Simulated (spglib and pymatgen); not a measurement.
Space group I4₁/amd, origin choice 1 (No. 141); a = b = 7.0595 Å, c = 6.3067 Å, α = β = γ = 90.00°

```tsv
atom	site	symmetry	x	y	z
Dy	4b	-4m2	0.0000	0.0000	0.5000
As	4a	-4m2	0.0000	0.0000	0.0000
O	16h	.m.	0.1819	0.0000	0.1753
```

**Question.** Compute the powder pattern for Mo Kα radiation (λ = 0.71073 Å).

**Answer.** Simulated powder pattern, Mo Kα, λ = 0.71073 Å (kinematic, ideal powder, no thermal factors, no anomalous dispersion; the 30 strongest lines at most, above 1 %, up to 2θ = 45°):

```csv
2θ (°),d (Å),I/Imax (%),hkl
8.67,4.703,18,(101)
11.56,3.530,100,(200)
14.46,2.823,5.6,(211)
15.32,2.666,78,(112)
16.37,2.496,26,(220)
18.55,2.205,9.5,(301)
20.32,2.015,6.5,(103)
21.91,1.870,8.1,(321)
22.49,1.822,70,(312)
23.23,1.765,18,(400)
23.44,1.750,2.8,(213)
26.02,1.579,18,(420)
26.05,1.577,4.6,(004)
27.95,1.472,22,(332)
28.58,1.440,16,(204)
29.89,1.378,3.9,(431)+(501)
30.92,1.333,14,(224)
32.56,1.268,18,(512)
33.09,1.248,4.8,(440)
35.16,1.177,5.7,(600)
35.18,1.176,7.9,(404)
36.65,1.130,15,(532)
37.13,1.116,7.2,(620)
37.15,1.116,14,(424)
40.42,1.029,5.9,(116)
42.57,0.979,4.9,(640)
42.59,0.979,4.4,(444)
43.85,0.952,11,(712)+(552)
43.89,0.951,7.1,(316)
44.28,0.943,3.4,(604)
```

Structure: Materials Project mp-5632, relaxed with DFT. Worked out with spglib and pymatgen to 0.01 Å.
